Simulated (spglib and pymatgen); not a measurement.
Space group P6₃cm (No. 185); a = b = 6.079 Å, c = 11.381 Å, α = β = 90.00°, γ = 120.00°

```csv
atom,site,symmetry,x,y,z
Er,4b,3..,0.3333,0.6667,0.2286
Er,2a,3.m,0.0000,0.0000,0.2735
Mn,6c,..m,0.3335,0.3335,0.4979
O,4b,3..,0.3333,0.6667,0.0179
O,2a,3.m,0.0000,0.0000,0.4739
O,6c,..m,0.3604,0.3604,0.3338
O,6c,..m,0.3058,0.3058,0.6621
```

Decompose the zone-centre vibrations into irreducible representations and say which are IR or Raman active.

Point group 6mm, 30 atoms in the primitive cell, 90 modes. Γ = 10A1 + 5A2 + 5B1 + 10B2 + 15E1 + 15E2. Acoustic: A1 + E1. IR active: 9A1 + 14E1. Raman active: 9A1 + 14E1 + 15E2. Silent: 5A2 + 5B1 + 10B2. (Labels as in phonopy's character tables, standard setting.)

The structure is the DFT-relaxed one (GGA, GGA+U or r2SCAN) of Materials Project entry mp-19217. Analysis: spglib and pymatgen, 0.01 Å.
